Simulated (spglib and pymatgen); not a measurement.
Space group Pnma (No. 62); a = 13.5258 Å, b = 6.9870 Å, c = 12.6654 Å, α = β = γ = 90.00°

| atom | site | symmetry | x | y | z |
|---|---|---|---|---|---|
| Cs | 4c | .m. | 0.0399 | 0.2500 | 0.8012 |
| Dy | 4c | .m. | 0.2400 | 0.2500 | 0.4576 |
| Dy | 4c | .m. | 0.2489 | 0.2500 | 0.1540 |
| Cl | 8d | 1 | 0.1785 | 0.0099 | 0.3045 |
| Cl | 8d | 1 | 0.1260 | 0.0090 | 0.5727 |
| Cl | 8d | 1 | 0.1329 | 0.0102 | 0.0382 |
| Cl | 4c | .m. | 0.3900 | 0.2500 | 0.3084 |

Expand the sites to the full conventional cell.

40 atoms, in fractional coordinates:

```tsv
atom	x	y	z
Cs	0.0399	0.2500	0.8012
Cs	0.4601	0.7500	0.3012
Cs	0.5399	0.2500	0.6988
Cs	0.9601	0.7500	0.1988
Dy	0.2400	0.2500	0.4576
Dy	0.2600	0.7500	0.9576
Dy	0.7400	0.2500	0.0424
Dy	0.7600	0.7500	0.5424
Dy	0.2489	0.2500	0.1540
Dy	0.2511	0.7500	0.6540
Dy	0.7489	0.2500	0.3460
Dy	0.7511	0.7500	0.8460
Cl	0.1785	0.0099	0.3045
Cl	0.1785	0.4901	0.3045
Cl	0.3215	0.5099	0.8045
Cl	0.3215	0.9901	0.8045
Cl	0.6785	0.0099	0.1955
Cl	0.6785	0.4901	0.1955
Cl	0.8215	0.5099	0.6955
Cl	0.8215	0.9901	0.6955
Cl	0.1260	0.0090	0.5727
Cl	0.1260	0.4910	0.5727
Cl	0.3740	0.5090	0.0727
Cl	0.3740	0.9910	0.0727
Cl	0.6260	0.0090	0.9273
Cl	0.6260	0.4910	0.9273
Cl	0.8740	0.5090	0.4273
Cl	0.8740	0.9910	0.4273
Cl	0.1329	0.0102	0.0382
Cl	0.1329	0.4898	0.0382
Cl	0.3671	0.5102	0.5382
Cl	0.3671	0.9898	0.5382
Cl	0.6329	0.0102	0.4618
Cl	0.6329	0.4898	0.4618
Cl	0.8671	0.5102	0.9618
Cl	0.8671	0.9898	0.9618
Cl	0.1100	0.7500	0.8084
Cl	0.3900	0.2500	0.3084
Cl	0.6100	0.7500	0.6916
Cl	0.8900	0.2500	0.1916
```

The structure is the DFT-relaxed one (GGA, GGA+U or r2SCAN) of Materials Project entry mp-1213680. Analysis: spglib and pymatgen, 0.01 Å.
